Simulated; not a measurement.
A self-consistent single point of the (111) slab of Na2S (cut from a parent of space group no. 225; 9 atoms in the cell) with the unnamed code.

Computed with PBE (plane waves, PAW; the unnamed code).

```yaml
crystal:
  lattice:
    - [4.61060, 0.00000, 0.00000]
    - [2.30530, 3.99290, 0.00000]
    - [0.00000, 0.00000, 23.41138]
  atoms:
    - { symbol: Na, position: [0.00000, 0.00000, 0.29900] }
    - { symbol: Na, position: [0.66667, 0.66667, 0.37940] }
    - { symbol: Na, position: [0.33333, 0.33333, 0.45980] }
    - { symbol: Na, position: [0.00000, 0.00000, 0.54020] }
    - { symbol: Na, position: [0.66667, 0.66667, 0.62060] }
    - { symbol: Na, position: [0.33333, 0.33333, 0.70100] }
    - { symbol: S, position: [0.33333, 0.33333, 0.33920] }
    - { symbol: S, position: [0.66667, 0.66667, 0.50000] }
    - { symbol: S, position: [0.00000, 0.00000, 0.66080] }
```

Reference input (self-consistent single point, DFT, PBE, plane waves, default PAW files): basis.ecutwfc = 30.9 Ry; kpoints.mp_grid.grid = 6 6 1; hamiltonian.xc = pbe; hamiltonian.pseudopotentials = {kind: paw} (the program's default PAW files); scf.occupations.method = fermi_dirac; scf.occupations.width = 0.0015 Ry. This run's input differs from it in these lines:

Input for the unnamed code:
```diff
@@ -17,3 +17,3 @@
 basis:
-  ecutwfc: 30.9 Ry
+  ecutwfc: 26.1 Ry
 kpoints:
```

Log, with long lists cut:

```
SCF iter   1: F=—  HF=-11633.832542 eV  |F-HF|=—  |Δ(HF+E_count)|=         —  Δρ=8.15e-4  dr2=8.57e-3  ethr=1.77e-3  ⟨swp⟩=9.3  Hψ=1329  notcnv=0
all-band conjugate gradients solve this SCF's bands
preconditioner: auto → Resta (q_TF=auto, 2.025 Å⁻¹)
SCF iter   2: F=—  HF=-11633.826452 eV  |F-HF|=—  |Δ(HF+E_count)|=   6.09e-3  Δρ=3.06e-4  dr2=5.58e-4  ethr=1.19e-5  ⟨swp⟩=3.3  Hψ=631  notcnv=0  defer=25
   [... lines left out ...]
SCF iter   4: F=—  HF=-11633.826701 eV  |F-HF|=—  |Δ(HF+E_count)|=   9.03e-5  Δρ=2.84e-5  dr2=8.84e-6  ethr=2.28e-7  ⟨swp⟩=2.7  Hψ=408  notcnv=0  defer=25
SCF iter   5: F=—  HF=-11633.827112 eV  |F-HF|=—  |Δ(HF+E_count)|=   4.11e-4  Δρ=1.02e-5  dr2=1.08e-6  ethr=1.23e-8  ⟨swp⟩=2.0  Hψ=573  notcnv=0  defer=25
SCF iter   6: F=—  HF=-11633.827112 eV  |F-HF|=—  |Δ(HF+E_count)|=   3.61e-7  Δρ=4.22e-6  dr2=1.03e-7  ethr=1.51e-9  ⟨swp⟩=2.0  Hψ=353  notcnv=0  defer=25
SCF iter   7: F=-11633.827112 eV  HF=-11633.827112 eV  |F-HF|=5.78e-9  |Δ(HF+E_count)|=   1.67e-7  Δρ=7.92e-7  dr2=4.99e-9  ethr=1.39e-10  ⟨swp⟩=11.9  Hψ=1339  notcnv=0
SCF 1 converged in 7 iterations: F = -11633.827112 eV  dr2 = 4.99e-9
Free energy (F): -11633.827112 eV
Internal energy: -11633.827112 eV  (E = F + TS)
E sigma→0 (E₀):  -11633.827112 eV
Fermi energy:    0.259322 eV
--- Forces (eV/Å), atoms counted from 1 ---
  atom   1  Na     0.00000000     0.00000000     0.14145927
  atom   2  Na    -0.00000000    -0.00000000     0.03217158
  atom   3  Na     0.00000000     0.00000000     0.00658384
  atom   4  Na    -0.00000000    -0.00000000    -0.00658384
  atom   5  Na     0.00000000     0.00000000    -0.03217158
  atom   6  Na    -0.00000000    -0.00000000    -0.14145927
  atom   7  S     -0.00000000    -0.00000000    -0.25405972
  atom   8  S     -0.00000000     0.00000000     0.00000000
  atom   9  S      0.00000000     0.00000000     0.25405972
--- Stress (GPa, compression-positive) ---
       -0.240561       0.000000      -0.000000
       -0.000000      -0.240561       0.000000
       -0.000000      -0.000000       0.143581
  P = ⅓ Tr σ = -0.1125 GPa (-1.125 kbar)
  The stress holds the Pulay correction. Without it, at fixed plane waves, as pw.x and ABINIT print it: P = -0.1892 GPa
```

The run converged in 7 iterations. Against the reference run the free energy goes up by 1.3 meV/atom, the largest force stays at 0.254 eV/Å and the gap on the mesh stays at 2.286 eV.

The starting cell has typed, rounded lattice constants, without a prior relaxation at this level. The slab is cut from that crystal, and its faces are unrelaxed. Its lattice was rescaled by up to half a per cent. Spin polarisation is off, though cut faces can carry moments; a gap of a slab can lie between surface states. The cutoff lies below the one recommended for these files.
